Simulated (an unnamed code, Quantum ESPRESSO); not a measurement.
# 2H-NbOSe, 1 layer in an electric field, part 4 of 6

How does 2H-NbOSe, 1 layer respond to a gate-like field without added charge?

Quantum ESPRESSO 7.5; plane-wave DFT, PBE, GBRV ultrasoft pseudopotentials; geometry and cross-check by the unnamed code with PAW datasets.

So far. Step 6 (Self-consistent run: field 0.1 V/Å): The dipole goes from -0.0134 to 0.0090 e Å, 0.2236 e Å per V/Å. Step 7 (Electrostatic potential): The slope in the vacuum is 0.100 eV/Å for an applied 0.10 V/Å, as it should be.

### Step 8. Ground state: field 0.2 V/Å

Input file f2.in:

```
&control
  prefix = 'f2'
  outdir = './out'
  pseudo_dir = './pseudo'
  calculation = 'scf'
  tprnfor = .true.
  tefield = .true.
  dipfield = .true.
/
&system
  ibrav = 0
  nat = 3
  ntyp = 3
  ecutwfc = 40
  ecutrho = 200
  occupations = 'smearing'
  smearing = 'fd'
  degauss = 0.004
  edir = 3
  emaxpos = 0.97
  eopreg = 0.04
  eamp = 0.00388938
/
&electrons
  conv_thr = 1e-09
  mixing_beta = 0.4
  electron_maxstep = 120
  mixing_mode = 'plain'
  startingpot = 'file'
/
ATOMIC_SPECIES
  Se  78.9710  se_pbe_v1.uspp.F.UPF
  Nb  92.9064  nb_pbe_v1.uspp.F.UPF
  O   15.9990  o_pbe_v1.2.uspp.F.UPF
CELL_PARAMETERS angstrom
  3.22273750377080 0.00000000000000 0.00000000000000
  -1.61136875188540 2.79097254799436 0.00000000000000
  0.00000000000000 0.00000000000000 20.05928707260000
ATOMIC_POSITIONS crystal
  Se  0.333333333333 0.666666666667 0.430026154076
  Nb  -0.000000000000 -0.000000000000 0.521031564179
  O   0.333333333333 0.666666666667 0.570289870645
K_POINTS automatic
  12 12 1 0 0 0
```

Started as:

```bash
$ cp -r out/f0.save out/f2.save
$ OMP_NUM_THREADS=1 mpirun -n 4 pw.x -nk 4 -in f2.in > f2.out
```

Output:

```text
[banner, memory and clock lines left out]
Program PWSCF v.7.5 starts
[...]
number of electrons       =        25.00
     number of Kohn-Sham states=           17
     kinetic-energy cutoff     =      40.0000  Ry
     charge density cutoff     =     200.0000  Ry
[...]
number of k points=    74  Fermi-Dirac smearing, width (Ry)=  0.0040
[...]
Dense  grid:    58245 G-vectors     FFT dimensions: (  27,  27, 180)
[...]
The initial density is read from file :
[...]
negative rho (up, down):  2.910E-03 0.000E+00
[...]
Starting wfcs are   21 randomized atomic wfcs
[...]
negative rho (up, down):  2.898E-03 0.000E+00
[...]
estimated scf accuracy    <       0.02921782 Ry
[...]
negative rho (up, down):  2.929E-03 0.000E+00
[...]
estimated scf accuracy    <       0.42895486 Ry
[...]
negative rho (up, down):  2.920E-03 0.000E+00
[...]
estimated scf accuracy    <       0.00019521 Ry
[...]
negative rho (up, down):  2.915E-03 0.000E+00
[...]
estimated scf accuracy    <       0.00007284 Ry
[...]
negative rho (up, down):  2.912E-03 0.000E+00
[...]
estimated scf accuracy    <       0.00000580 Ry
[...]
negative rho (up, down):  2.910E-03 0.000E+00
[...]
estimated scf accuracy    <       0.00000045 Ry
[...]
negative rho (up, down):  2.909E-03 0.000E+00
[...]
estimated scf accuracy    <       0.00000001 Ry
[...]
negative rho (up, down):  2.909E-03 0.000E+00
[...]
estimated scf accuracy    <          4.3E-09 Ry
[...]
negative rho (up, down):  2.908E-03 0.000E+00
[...]
Computed dipole along edir(3) :
        Dipole                0.0592 Ry au,          0.1505 Debye
        Dipole field          0.0006 Ry au,
        E field amplitude [Ha a.u.]:  3.8894E-03
        Potential amp.        0.2386 Ry
        Total length         36.3903 bohr
[...]
the Fermi energy is    -0.9889 ev
!    total energy              =    -194.01666856 Ry
     estimated scf accuracy    <          1.4E-10 Ry
     smearing contrib. (-TS)   =      -0.00317609 Ry
     internal energy E=F+TS    =    -194.01349248 Ry
[...]
one-electron contribution =   -1046.13209163 Ry
     hartree contribution      =     524.14465070 Ry
     xc contribution           =     -55.40697369 Ry
     ewald contribution        =     383.38134653 Ry
     electric field correction =      -0.00042438 Ry
     convergence has been achieved in   9 iterations
     negative rho (up, down):  2.908E-03 0.000E+00
[...]
Total force =     0.002546     Total SCF correction =     0.000025
[...]
```

Numbers from this step:

```
free energy             : -2639.7313 eV
energy at zero smearing : -2639.7096 eV
Fermi energy            : -0.9889 eV
dipole along the normal : 0.03133 e·Å
```

The dipole goes from -0.0134 to 0.0313 e Å, 0.2237 e Å per V/Å.

### Step 9. Electrostatic potential

Input file f2.pot.in:

```
&inputpp
  prefix = 'f2'
  outdir = './out'
  filplot = 'f2.pot.dat'
  plot_num = 11
/
```

Started as:

```bash
$ OMP_NUM_THREADS=1 mpirun -n 4 pp.x -in f2.pot.in > f2.pot.out
```

Numbers from this step:

| Quantity | Value |
| --- | --- |
| slope of the potential above | 0.2000 eV/Å |
| upper vacuum line continued to the top atoms, over the Fermi level | 5.422 eV |
| slope of the potential below | 0.2000 eV/Å |
| lower vacuum line continued to the bottom atoms, over the Fermi level | 5.489 eV |

The slope in the vacuum is 0.200 eV/Å for an applied 0.20 V/Å, as it should be.

### Step 10. Bands along a path: field 0.2 V/Å

Input file f2.bands.in:

```
&control
  prefix = 'f2.bands'
  outdir = './out'
  pseudo_dir = './pseudo'
  calculation = 'bands'
  tefield = .true.
  dipfield = .true.
/
&system
  ibrav = 0
  nat = 3
  ntyp = 3
  ecutwfc = 40
  ecutrho = 200
  occupations = 'smearing'
  smearing = 'fd'
  degauss = 0.004
  edir = 3
  emaxpos = 0.97
  eopreg = 0.04
  eamp = 0.00388938
  nbnd = 18
/
&electrons
  conv_thr = 1e-07
  mixing_beta = 0.4
  electron_maxstep = 120
  mixing_mode = 'local-TF'
/
ATOMIC_SPECIES
  Se  78.9710  se_pbe_v1.uspp.F.UPF
  Nb  92.9064  nb_pbe_v1.uspp.F.UPF
  O   15.9990  o_pbe_v1.2.uspp.F.UPF
CELL_PARAMETERS angstrom
  3.22273750377080 0.00000000000000 0.00000000000000
  -1.61136875188540 2.79097254799436 0.00000000000000
  0.00000000000000 0.00000000000000 20.05928707260000
ATOMIC_POSITIONS crystal
  Se  0.333333333333 0.666666666667 0.430026154076
  Nb  -0.000000000000 -0.000000000000 0.521031564179
  O   0.333333333333 0.666666666667 0.570289870645
K_POINTS crystal_b
4
  0.0000000000 0.0000000000 0.0000000000 14
  0.5000000000 0.0000000000 0.0000000000 14
  0.3333333333 0.3333333333 0.0000000000 14
  0.0000000000 0.0000000000 0.0000000000 1
```

Started as:

```bash
$ cp -r out/f2.save out/f2.bands.save
$ cp out/f2.xml out/f2.bands.xml
$ OMP_NUM_THREADS=1 mpirun -n 4 pw.x -nk 4 -in f2.bands.in > f2.bands.out
```

Output:

```text
[banner, memory and clock lines left out]
Program PWSCF v.7.5 starts
[citation notice left out]

[...]
bravais-lattice index     =            0
     lattice parameter (alat)  =       6.0901  a.u.
     unit-cell volume          =    1217.5662 (a.u.)^3
     number of atoms/cell      =            3
     number of atomic types    =            3
     number of electrons       =        25.00
     number of Kohn-Sham states=           18
     kinetic-energy cutoff     =      40.0000  Ry
     charge density cutoff     =     200.0000  Ry
     Exchange-correlation= SLA  PW   PBE  PBE
                           (   1   4   3   4   0   0   0)

[...]
PseudoPot. # 1 for Se read from file:
     ./pseudo/se_pbe_v1.uspp.F.UPF
     Pseudo is Ultrasoft + core correction, Zval =  6.0
     Generated by new atomic code, or converted to UPF format
     Using radial grid of  877 points,  6 beta functions with:
                l(1) =   0
                l(2) =   0
                l(3) =   1
                l(4) =   1
                l(5) =   2
                l(6) =   2
     Q(r) pseudized with  8 coefficients,  rinner =    1.300   1.300   1.300
                                                       1.300   1.300

     PseudoPot. # 2 for Nb read from file:
     ./pseudo/nb_pbe_v1.uspp.F.UPF
     Pseudo is Ultrasoft + core correction, Zval = 13.0
     Generated by new atomic code, or converted to UPF format
     Using radial grid of  887 points,  6 beta functions with:
                l(1) =   0
                l(2) =   0
                l(3) =   1
                l(4) =   1
                l(5) =   2
                l(6) =   2
     Q(r) pseudized with  6 coefficients,  rinner =    1.000   1.000   1.000
                                                       1.000   1.000

     PseudoPot. # 3 for O  read from file:
     ./pseudo/o_pbe_v1.2.uspp.F.UPF
     Pseudo is Ultrasoft + core correction, Zval =  6.0
     Generated by new atomic code, or converted to UPF format
     Using radial grid of  737 points,  5 beta functions with:
                l(1) =   0
                l(2) =   0
                l(3) =   1
                l(4) =   1
                l(5) =   2
     Q(r) pseudized with  8 coefficients,  rinner =    0.900   0.900   0.900
                                                       0.900   0.900

     atomic species   valence    mass     pseudopotential
     Se                6.00    78.97100     Se( 1.00)
     Nb               13.00    92.90640     Nb( 1.00)
     O                 6.00    15.99900     O ( 1.00)

     No symmetry found

[...]
number of k points=    43  Fermi-Dirac smearing, width (Ry)=  0.0040
[...]
Dense  grid:    58245 G-vectors     FFT dimensions: (  27,  27, 180)

     Smooth grid:    41661 G-vectors     FFT dimensions: (  25,  25, 160)

     The potential is recalculated from file :
     ./out/f2.bands.save/charge-density

     negative rho (up, down):  2.908E-03 0.000E+00

     Adding external electric field

     Computed dipole along edir(3) :
        Dipole                0.0592 Ry au,          0.1505 Debye
        Dipole field          0.0006 Ry au,

        E field amplitude [Ha a.u.]:  3.8894E-03
        Potential amp.        0.2386 Ry
        Total length         36.3903 bohr

     Starting wfcs are   21 randomized atomic wfcs

     Band Structure Calculation
     Davidson diagonalization with overlap

     ethr =  4.00E-10,  avg # of iterations = 50.3

     End of band structure calculation

          k = 0.0000 0.0000 0.0000 (  5213 PWs)   bands (ev):

   -56.5267 -32.7146 -32.3451 -32.3451 -19.8075 -14.8147  -6.8390  -6.1789
    -6.1789  -3.7095  -1.6574  -1.6574   0.2575   2.1605   2.1605   2.4737
     2.4737   2.6821

          k = 0.0357 0.0206 0.0000 (  5173 PWs)   bands (ev):

   -56.5260 -32.7131 -32.3528 -32.3466 -19.8017 -14.8012  -6.8238  -6.1937
    -6.1695  -3.6950  -1.7167  -1.6762   0.2426   2.0986   2.1751   2.3995
     2.4745   2.7496

[...]
```

Band numbers count within the set of bands kept for display. Electronic bands along the path, in eV, zero at the Fermi level; # counts the bands kept:

```
  point     #4     #5     #6     #7    #8    #9   #10   #11
      Γ  -2.72  -0.67  -0.67   1.25  3.15  3.15  3.46  3.46
halfway  -3.03  -2.11  -1.12   0.17  2.30  2.90  3.57  4.23
      M  -4.34  -1.91  -1.15  -0.10  2.37  2.98  3.43  4.60
halfway  -4.17  -2.45  -1.91   0.03  2.07  3.14  3.74  4.26
      K  -4.18  -3.57  -1.93  -0.14  1.81  3.31  4.13  4.20
halfway  -3.11  -2.24  -1.55   0.09  2.29  2.83  3.48  4.36
      Γ  -2.72  -0.67  -0.67   1.25  3.15  3.15  3.46  3.46
```

Upper empty bands that drop with the field can be states of the vacuum, held by the sawtooth; they depend on the cell's width.

### Step 11. Ground state: field -0.2 V/Å

f3.in, as its differences from the input of step 8:

```diff
@@ -1,3 +1,3 @@
 &control
-  prefix = 'f2'
+  prefix = 'f3'
   outdir = './out'
@@ -21,3 +21,3 @@
   eopreg = 0.04
-  eamp = 0.00388938
+  eamp = -0.00388938
 /
```

Started as:

```bash
$ cp -r out/f0.save out/f3.save
$ OMP_NUM_THREADS=1 mpirun -n 4 pw.x -nk 4 -in f3.in > f3.out
```

Output:

```text
[banner, memory and clock lines left out]
Program PWSCF v.7.5 starts
[...]
number of electrons       =        25.00
     number of Kohn-Sham states=           17
     kinetic-energy cutoff     =      40.0000  Ry
     charge density cutoff     =     200.0000  Ry
[...]
number of k points=    74  Fermi-Dirac smearing, width (Ry)=  0.0040
[...]
Dense  grid:    58245 G-vectors     FFT dimensions: (  27,  27, 180)
[...]
The initial density is read from file :
[...]
negative rho (up, down):  2.910E-03 0.000E+00
[...]
Starting wfcs are   21 randomized atomic wfcs
[...]
negative rho (up, down):  2.913E-03 0.000E+00
[...]
estimated scf accuracy    <       0.03056518 Ry
[...]
negative rho (up, down):  2.888E-03 0.000E+00
[...]
estimated scf accuracy    <       0.34453162 Ry
[...]
negative rho (up, down):  2.894E-03 0.000E+00
[...]
estimated scf accuracy    <       0.00039302 Ry
[...]
negative rho (up, down):  2.900E-03 0.000E+00
[...]
estimated scf accuracy    <       0.00003771 Ry
[...]
negative rho (up, down):  2.903E-03 0.000E+00
[...]
estimated scf accuracy    <       0.00000544 Ry
[...]
negative rho (up, down):  2.906E-03 0.000E+00
[...]
estimated scf accuracy    <       0.00000021 Ry
[...]
negative rho (up, down):  2.907E-03 0.000E+00
[...]
estimated scf accuracy    <       0.00000004 Ry
[...]
negative rho (up, down):  2.908E-03 0.000E+00
[...]
estimated scf accuracy    <          8.0E-09 Ry
[...]
negative rho (up, down):  2.909E-03 0.000E+00
[...]
Computed dipole along edir(3) :
        Dipole               -0.1098 Ry au,         -0.2791 Debye
        Dipole field         -0.0011 Ry au,
        E field amplitude [Ha a.u.]: -3.8894E-03
        Potential amp.       -0.2006 Ry
        Total length         36.3903 bohr
[...]
the Fermi energy is    -0.9750 ev
!    total energy              =    -194.01706215 Ry
     estimated scf accuracy    <          9.4E-10 Ry
     smearing contrib. (-TS)   =      -0.00319387 Ry
     internal energy E=F+TS    =    -194.01386828 Ry
[...]
one-electron contribution =   -1046.40948975 Ry
     hartree contribution      =     524.42501856 Ry
     xc contribution           =     -55.41001383 Ry
     ewald contribution        =     383.38134653 Ry
     electric field correction =      -0.00072979 Ry
     convergence has been achieved in   9 iterations
     negative rho (up, down):  2.909E-03 0.000E+00
[...]
Total force =     0.005015     Total SCF correction =     0.000203
[...]
```

Numbers from this step:

```
free energy             : -2639.7366 eV
energy at zero smearing : -2639.7149 eV
Fermi energy            : -0.975 eV
dipole along the normal : -0.05811 e·Å
```

The dipole goes from -0.0134 to -0.0581 e Å, 0.2235 e Å per V/Å.

### Step 12. Electrostatic potential

Input file f3.pot.in:

```
&inputpp
  prefix = 'f3'
  outdir = './out'
  filplot = 'f3.pot.dat'
  plot_num = 11
/
```

Started as:

```bash
$ OMP_NUM_THREADS=1 mpirun -n 4 pp.x -in f3.pot.in > f3.pot.out
```

Read from the output:

```
slope of the potential above                                          : -0.2000 eV/Å
upper vacuum line continued to the top atoms, over the Fermi level    : 5.654 eV
slope of the potential below                                          : -0.2000 eV/Å
lower vacuum line continued to the bottom atoms, over the Fermi level : 5.048 eV
```

The slope in the vacuum is -0.200 eV/Å for an applied -0.20 V/Å, as it should be.

Each curve counts from the Fermi level of its own run.

The runs together. The potential energy by z:

```
z (Å)  potential at 0 V/Å (eV)  potential at 0.1 V/Å (eV)  potential at 0.2 V/Å (eV)  potential at -0.2 V/Å (eV)
    0                     5.33                       4.97                       4.61                        6.06
    1                     5.27                       4.61                       3.96                        6.57
    2                     5.27                       4.71                       4.16                        6.37
    3                     5.27                       4.81                       4.36                        6.17
    4                     5.27                       4.91                       4.56                        5.97
    5                     5.27                       5.01                       4.76                        5.77
    6                     5.25                       5.09                       4.94                        5.55
    7                     4.84                       4.78                       4.71                        4.97
    8                    -3.50                      -3.52                      -3.53                       -3.47
    9                    -11.6                      -11.6                      -11.6                       -11.6
   10                    -15.7                      -15.7                      -15.7                       -15.7
   11                    -14.6                      -14.6                      -14.6                       -14.6
   12                     1.97                       2.00                       2.03                        1.92
   13                     5.44                       5.54                       5.64                        5.24
   14                     5.53                       5.73                       5.93                        5.14
   15                     5.54                       5.83                       6.13                        4.94
   16                     5.54                       5.93                       6.33                        4.74
   17                     5.54                       6.03                       6.53                        4.54
   18                     5.54                       6.13                       6.73                        4.34
   19                     5.54                       6.23                       6.93                        4.14
```

[end of part 4 of 6]

[Logs are printed without paths, hosts, clocks, repeated set-up lines and the standing remarks that a program may print on its own settings, such as how far it seeks lower states.]

[Hosts, paths, dates, database ids (printed as entryN), source tags and the programs' standing remarks are cut or masked in the printed files.]

[Maps of the electrostatic potential energy from the unnamed code leave out the sawtooth potential of an applied field or a dipole correction, so their vacuum need not be flat; planar profiles and work functions include it.]
